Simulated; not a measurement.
Process, species as SMILES: CCC=O → [CH3] (CH3) + O=C[CH2] (the C-C bond breaks)

Wanted: bond dissociation energy (electronic), in kcal/mol. Conventions: spin-orbit terms left out; dispersion terms only where a functional's name holds one; UHF or UKS for open shells; six Cartesian d functions in 6-31G* and its kin unless marked 5d; non-relativistic. First-principles rows: single points at B3LYP-D3(BJ) geometries.

```tsv
species	coefficient	E at B3LYP/6-31G*, Eh	E at PBE0/def2-TZVPD, Eh
CCC=O	-1	-193.14511	-192.99286
[CH3] (CH3)	+1	-39.83826	-39.79919
[CH2]C=O	+1	-153.17140	-153.05699
```

 1 Eh = 627.5095 kcal/mol.

Task: Compute it at each level from the table.

Result: 
- B3LYP/6-31G*: the sum of coefficient times E is 0.13545 Eh, or 85.00 kcal/mol. Result: 85.0 kcal/mol.
- PBE0/def2-TZVPD: the sum of coefficient times E is 0.13668 Eh, or 85.77 kcal/mol. Result: 85.8 kcal/mol.
